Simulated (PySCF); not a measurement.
Gas-phase reaction: 4 SiH₂Br₂ + 2 H = 4 Br₂ + i-Si₄H₁₀

Computed with PySCF and rigid-rotor harmonic-oscillator thermochemistry at 1 bar. † marks an energy on the PBE0/def2-TZVP geometry and frequencies; other levels use their own. MP2 and CCSD(T) freeze the core. 6-31G* has spherical d functions here. Open shells (unrestricted): H (multiplicity 2); the rest are closed-shell singlets. B3LYP is the form with VWN-RPA correlation. Br: all electrons, no relativistic terms. MP2 isn't extrapolated to the basis-set limit. CCSD(T) isn't extrapolated to the basis-set limit.

| level | ΔH°(298 K), kJ |
|---|---|
| B3LYP/6-31G* | 515 |
| B3LYP/def2-TZVP† | ? |
| BLYP/def2-TZVP† | 496 |
| CCSD(T)/def2-SVP† | 602 |
| HF/def2-TZVP† | ? |
| MP2/def2-SVP† | 713 |
| PBE/def2-SVP | 525 |
| PBE0/def2-SVP† | 587 |
| PBE0/def2-TZVP | ? |
| LDA/def2-TZVP† | ? |
| ωB97X-V/def2-TZVP† | 609 |

Question: What belongs in the gaps?

Answer: 
- B3LYP/def2-TZVP†, ΔH°(298 K), kJ: 546
- HF/def2-TZVP†, ΔH°(298 K), kJ: 776
- PBE0/def2-TZVP, ΔH°(298 K), kJ: 598
- LDA/def2-TZVP†, ΔH°(298 K), kJ: 538
